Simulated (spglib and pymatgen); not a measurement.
Simulated powder pattern, Fe Kα, λ = 1.93735 Å (kinematic, ideal powder, no thermal factors, no anomalous dispersion; the 14 strongest lines at most, above 1 %, up to 2θ = 90°):

```
2θ (°)  I/Imax (%)
------  ----------
24.78           39
38.46           19
41.16           50
41.51           21
43.92           58
44.91          100
45.48           79
47.87           25
48.31           69
49.47           34
61.04           23
65.17           25
74.08           24
77.41           23
```

**Question.** Which structure gives this pattern?
(A) GdAl7Au3, R-3c, hexagonal axes (No. 167), a = b = 8.0654 Å, c = 20.9785 Å, α = β = 90.00°, γ = 120.00°
(B) Gd2Al3Ge4, Cmce (No. 64), a = 5.8825 Å, b = 15.0153 Å, c = 7.9758 Å, α = β = γ = 90.00°
(C) GdAl3Ni2, P6/mmm (No. 191), a = b = 9.0222 Å, c = 4.0423 Å, α = β = 90.00°, γ = 120.00°
(D) GdEr4Al15, R-3m, hexagonal axes (No. 166), a = b = 6.1020 Å, c = 35.7123 Å, α = β = 90.00°, γ = 120.00°

**Answer.** B, Gd2Al3Ge4, Cmce (No. 64), a = 5.8825 Å, b = 15.0153 Å, c = 7.9758 Å, α = β = γ = 90.00°

Other candidates: GdAl7Au3, DFT-relaxed, Materials Project mp-22711; GdAl3Ni2, DFT-relaxed, Materials Project mp-1212604; GdEr4Al15, DFT-relaxed, Materials Project mp-1190803.

Structure: Materials Project mp-1190462, relaxed with DFT. Analysis: spglib and pymatgen, 0.01 Å.
